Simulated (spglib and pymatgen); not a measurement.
An unreduced description of a crystal follows.

```xyz
18
Lattice="-2.9810 12.2696 3.1692 5.8973 -4.6555 -0.4788 -5.9879 17.5555 -1.2692" Properties=species:S:1:pos:R:3 pbc="T T T"
Au    -2.8599    17.4557     1.8899
I     -2.5054    10.7457    -0.3739
I     -1.0997    14.9648     0.5928
I     -4.7392    16.8551    -0.9038
I     -2.8830    20.3255     0.2318
O      1.6097     5.9468    -0.1647
O     -4.4711    16.6683     0.9839
O      0.0336    10.7638    -1.3824
O     -7.0560    24.9281     1.2599
O     -5.9478    18.2044    -0.8298
O     -2.4291    15.1038    -0.6282
O     -2.0786    15.5972     2.1283
O     -6.0228    21.1271     0.7659
O     -3.6563    19.3109     1.6770
O     -1.8247     9.2813     0.4499
O      3.0556     1.4650     0.2332
O     -2.1105    12.0224     0.8671
Rb     1.0370     8.8749     0.9884
```

**Question.** What is the symmetry of this crystal? Give space group, standard cell and sites.

**Answer.** Monoclinic, point group 2, Pearson symbol mS36; the primitive cell holds 18 atoms. Sites, in one of the equivalent choices of origin:

Space group C2 (No. 5); a = 13.921 Å, b = 5.738 Å, c = 8.586 Å, α = 90.00°, β = 109.08°, γ = 90.00°

```json
[
 {"atom": "Rb", "site": "2a", "symmetry": "2", "x": "0.0000", "y": "0.0425", "z": "0.0000"},
 {"atom": "Au", "site": "2b", "symmetry": "2", "x": "0.5000", "y": "0.7301", "z": "0.5000"},
 {"atom": "I", "site": "4c", "symmetry": "1", "x": "0.3201", "y": "0.9708", "z": "0.1663"},
 {"atom": "I", "site": "4c", "symmetry": "1", "x": "0.1509", "y": "0.5306", "z": "0.3450"},
 {"atom": "O", "site": "4c", "symmetry": "1", "x": "0.0986", "y": "0.2089", "z": "0.7304"},
 {"atom": "O", "site": "4c", "symmetry": "1", "x": "0.2034", "y": "0.8795", "z": "0.1987"},
 {"atom": "O", "site": "4c", "symmetry": "1", "x": "0.1988", "y": "0.3446", "z": "0.0365"},
 {"atom": "O", "site": "4c", "symmetry": "1", "x": "0.0279", "y": "0.5989", "z": "0.1970"},
 {"atom": "O", "site": "4c", "symmetry": "1", "x": "0.3512", "y": "0.1906", "z": "0.4731"},
 {"atom": "O", "site": "4c", "symmetry": "1", "x": "0.1180", "y": "0.2275", "z": "0.4102"}
]
```

Coordinates from mp-1188141 of the Materials Project (computed, not measured). By spglib and pymatgen, symprec 0.01 Å.
